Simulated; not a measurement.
Time series of an NVE run of Al (fcc), cell Al108, with the crystal as the starting point [in the run: it stayed crystalline; density 2.66 g/cm³]. The numbers are results of PBE (plane waves, PAW), not measurements. Free energies are counted from the first row's. On the run's last frame a denser k-mesh moved the forces by 0.026 eV/Å rms, the static pressure by 0.13 GPa and the free energy by -4 meV/atom, which is about how far such values are converged.

```json
[
 {"t (fs)": "0.0", "F − F0 (eV)": "0.000", "E_kin (eV)": "3.716", "P (GPa)": "0.08"},
 {"t (fs)": "70.0", "F − F0 (eV)": "-0.230", "E_kin (eV)": "3.945", "P (GPa)": "0.04"},
 {"t (fs)": "140.0", "F − F0 (eV)": "-0.710", "E_kin (eV)": "4.425", "P (GPa)": "-0.10"},
 {"t (fs)": "210.0", "F − F0 (eV)": "-0.499", "E_kin (eV)": "4.214", "P (GPa)": "-0.03"},
 {"t (fs)": "280.0", "F − F0 (eV)": "-0.187", "E_kin (eV)": "3.903", "P (GPa)": "0.03"},
 {"t (fs)": "350.0", "F − F0 (eV)": "-0.561", "E_kin (eV)": "4.276", "P (GPa)": "-0.06"},
 {"t (fs)": "420.0", "F − F0 (eV)": "-0.451", "E_kin (eV)": "4.166", "P (GPa)": "-0.04"},
 {"t (fs)": "490.0", "F − F0 (eV)": "-0.247", "E_kin (eV)": "3.963", "P (GPa)": "0.00"},
 {"t (fs)": "560.0", "F − F0 (eV)": "-0.144", "E_kin (eV)": "3.860", "P (GPa)": "0.07"},
 {"t (fs)": "630.0", "F − F0 (eV)": "-0.082", "E_kin (eV)": "3.799", "P (GPa)": "0.08"},
 {"t (fs)": "700.0", "F − F0 (eV)": "-0.403", "E_kin (eV)": "4.119", "P (GPa)": "-0.01"},
 {"t (fs)": "770.0", "F − F0 (eV)": "-0.910", "E_kin (eV)": "4.624", "P (GPa)": "-0.17"},
 {"t (fs)": "840.0", "F − F0 (eV)": "-0.195", "E_kin (eV)": "3.911", "P (GPa)": "-0.01"},
 {"t (fs)": "910.0", "F − F0 (eV)": "-0.505", "E_kin (eV)": "4.221", "P (GPa)": "-0.03"},
 {"t (fs)": "980.0", "F − F0 (eV)": "0.138", "E_kin (eV)": "3.579", "P (GPa)": "0.12"},
 {"t (fs)": "1050.0", "F − F0 (eV)": "-0.457", "E_kin (eV)": "4.172", "P (GPa)": "-0.02"},
 {"t (fs)": "1120.0", "F − F0 (eV)": "-0.483", "E_kin (eV)": "4.199", "P (GPa)": "-0.07"},
 {"t (fs)": "1190.0", "F − F0 (eV)": "-0.387", "E_kin (eV)": "4.102", "P (GPa)": "-0.04"},
 {"t (fs)": "1260.0", "F − F0 (eV)": "-0.742", "E_kin (eV)": "4.457", "P (GPa)": "-0.10"},
 {"t (fs)": "1330.0", "F − F0 (eV)": "-0.529", "E_kin (eV)": "4.245", "P (GPa)": "-0.03"},
 {"t (fs)": "1400.0", "F − F0 (eV)": "-0.015", "E_kin (eV)": "3.732", "P (GPa)": "0.09"},
 {"t (fs)": "1470.0", "F − F0 (eV)": "-0.461", "E_kin (eV)": "4.177", "P (GPa)": "-0.02"},
 {"t (fs)": "1540.0", "F − F0 (eV)": "-0.492", "E_kin (eV)": "4.207", "P (GPa)": "-0.03"},
 {"t (fs)": "1610.0", "F − F0 (eV)": "-0.782", "E_kin (eV)": "4.496", "P (GPa)": "-0.07"},
 {"t (fs)": "1680.0", "F − F0 (eV)": "-0.479", "E_kin (eV)": "4.194", "P (GPa)": "-0.01"},
 {"t (fs)": "1750.0", "F − F0 (eV)": "0.023", "E_kin (eV)": "3.694", "P (GPa)": "0.11"},
 {"t (fs)": "1820.0", "F − F0 (eV)": "0.106", "E_kin (eV)": "3.611", "P (GPa)": "0.11"},
 {"t (fs)": "1890.0", "F − F0 (eV)": "0.005", "E_kin (eV)": "3.711", "P (GPa)": "0.12"},
 {"t (fs)": "1960.0", "F − F0 (eV)": "-1.090", "E_kin (eV)": "4.804", "P (GPa)": "-0.20"},
 {"t (fs)": "2030.0", "F − F0 (eV)": "-0.439", "E_kin (eV)": "4.154", "P (GPa)": "-0.03"},
 {"t (fs)": "2100.0", "F − F0 (eV)": "-0.160", "E_kin (eV)": "3.876", "P (GPa)": "0.04"},
 {"t (fs)": "2170.0", "F − F0 (eV)": "0.030", "E_kin (eV)": "3.686", "P (GPa)": "0.09"},
 {"t (fs)": "2240.0", "F − F0 (eV)": "-0.377", "E_kin (eV)": "4.093", "P (GPa)": "0.00"}
]
```

### Question
Estimate the mean temperature and pressure of the run and judge its energy conservation.

### Answer
With 3N − 3 = 321 degrees of freedom, T = 2⟨E_kin⟩/((3N − 3)k_B) = 297 K over all steps; mean pressure -0.01 GPa; F + E_kin drifts by 0.00 meV/atom per ps, negligible against the kinetic energy of 38 meV/atom.
